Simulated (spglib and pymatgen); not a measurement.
Sr2FeO4 in I4/mmm

```cif
data_Fe2O8Sr4
_chemical_formula_sum 'Sr4 Fe2 O8'
_space_group_name_H-M_alt 'I4/mmm'
_space_group_IT_number 139
_space_group_name_Hall '-I 4 2'
_cell_length_a 3.83970
_cell_length_b 3.83970
_cell_length_c 12.38165
_cell_angle_alpha 90.000
_cell_angle_beta 90.000
_cell_angle_gamma 90.000
loop_
_atom_site_label
_atom_site_type_symbol
_atom_site_symmetry_multiplicity
_atom_site_Wyckoff_symbol
_atom_site_fract_x
_atom_site_fract_y
_atom_site_fract_z
_atom_site_occupancy
Sr1 Sr 4 e 0.00000 0.00000 0.35765 1
Fe1 Fe 2 a 0.00000 0.00000 0.00000 1
O1 O 4 e 0.00000 0.00000 0.15541 1
O2 O 4 c 0.00000 0.50000 0.00000 1
```

Problem. Describe the stacking of atomic layers parallel to (110) and the surface mesh of an ideal cut.

Solution. Surface mesh 5.430 Å × 6.760 Å, angle 113.7°, area 33.62 Å². The stacking repeats (up to a lateral shift) every 2.715 Å. Layers (atoms within 0.1 Å grouped), per mesh:

```tsv
layer	height (Å)	atoms	gap to next (Å)
1	0.00	O2	1.36
2	1.36	Fe O2 Sr2	1.36
```

Structure: Materials Project mp-19102, relaxed with DFT. (spglib and pymatgen; tolerance 0.01 Å.)
